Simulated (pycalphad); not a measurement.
An equivalent pycalphad script:

```python
from pycalphad import Database, equilibrium, calculate, variables as v
import numpy as np
db = Database('COST507.tdb')
comps = ['MO', 'TI', 'VA']
phases = ['BCC_A2', 'HCP_A3', 'LIQUID']
eq = equilibrium(db, comps, phases, {v.X('TI'): 0.0189, v.T: np.arange(3100, 499, -75), v.P: 101325, v.N: 1}, output=['HM', 'SM'])
```

CALPHAD calculation (pycalphad, COST 507 light-alloy database (1999)), 1 atm. The database dates from 1999; later assessments differ in places, in temperatures and in the compounds included. Phase fractions are per mole of atoms. Diffusion is slow at the low end, where real alloys seldom reach equilibrium.

Results at three of the temperatures:

```
T = 3025.00 K, P = 101325 Pa, N = 1 mol of atoms
G = -211379 J/mol, H = 132119 J/mol, S = 113.55 J/(mol K)  (SER reference)
chemical potentials (J/mol): Mo -208879, Ti -341135
phase             fraction      x(Mo)      x(Ti)
LIQUID              1.0000     0.9811     0.0189
```

```
T = 1075.00 K, P = 101325 Pa, N = 1 mol of atoms
G = -47037 J/mol, H = 20936 J/mol, S = 63.23 J/(mol K)  (SER reference)
chemical potentials (J/mol): Mo -46309, Ti -84805
phase             fraction      x(Mo)      x(Ti)
BCC_A2              1.0000     0.9811     0.0189
```

```
T = 625.00 K, P = 101325 Pa, N = 1 mol of atoms
G = -21699 J/mol, H = 8451 J/mol, S = 48.24 J/(mol K)  (SER reference)
chemical potentials (J/mol): Mo -21331, Ti -40780
phase             fraction      x(Mo)      x(Ti)
BCC_A2              1.0000     0.9811     0.0189
```

Changes of the phase set, refined by bisection:

```tsv
T (K)	phases above	phases below
2882.9	LIQUID	BCC_A2 + LIQUID
2875.2	BCC_A2 + LIQUID	BCC_A2
```

BCC_A2 is bcc.
